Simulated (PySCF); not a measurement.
Gas-phase reaction: CH₂CHF + 3 HF = 4 F + 2 CH₃

Computed with PySCF and rigid-rotor harmonic-oscillator thermochemistry at 1 bar. † marks an energy on the PBE0/def2-TZVP geometry and frequencies. MP2 and CCSD(T) freeze the core. Open shells (unrestricted): F (multiplicity 2, electronic degeneracy 6), CH₃ (multiplicity 2); the rest are closed-shell singlets. Spin-orbit splitting is ignored; it lowers the true energy and changes the entropy of F. MP2 isn't extrapolated to the basis-set limit; its ΔH°(298 K) is 1509.2 kJ in def2-SVP and 1632.4 kJ in def2-TZVPP. CCSD(T) isn't extrapolated to the basis-set limit; its ΔH°(298 K) is 1410.5 kJ in def2-SVP and 1515.0 kJ in def2-TZVPP. The harmonic model lacks anharmonicity and excited electronic states, which grow with temperature; levels with a mode under 35 cm⁻¹ are left out.

ΔH° and ΔS° at 298 K: BLYP/def2-TZVP† 1545 kJ, 258 J/K; CCSD(T)/def2-SVP† 1411 kJ, 258 J/K; HF/def2-TZVP† 889 kJ, 258 J/K; MP2/def2-SVP† 1509 kJ, 258 J/K.

### Question
With the heat capacities included, give log10 K (1 bar) at 600, 800, 1200, 1400, 1600 K from BLYP/def2-TZVP†, CCSD(T)/def2-SVP†, HF/def2-TZVP†, MP2/def2-SVP†.

### Answer
```csv
T (K),BLYP/def2-TZVP†,CCSD(T)/def2-SVP†,HF/def2-TZVP†,MP2/def2-SVP†
600,-120.8,-109.1,-63.7,-117.7
800,-87.0,-78.3,-44.2,-84.7
1200,-53.2,-47.3,-24.7,-51.6
1400,-43.5,-38.5,-19.0,-42.2
1600,-36.2,-31.8,-14.8,-35.1
```
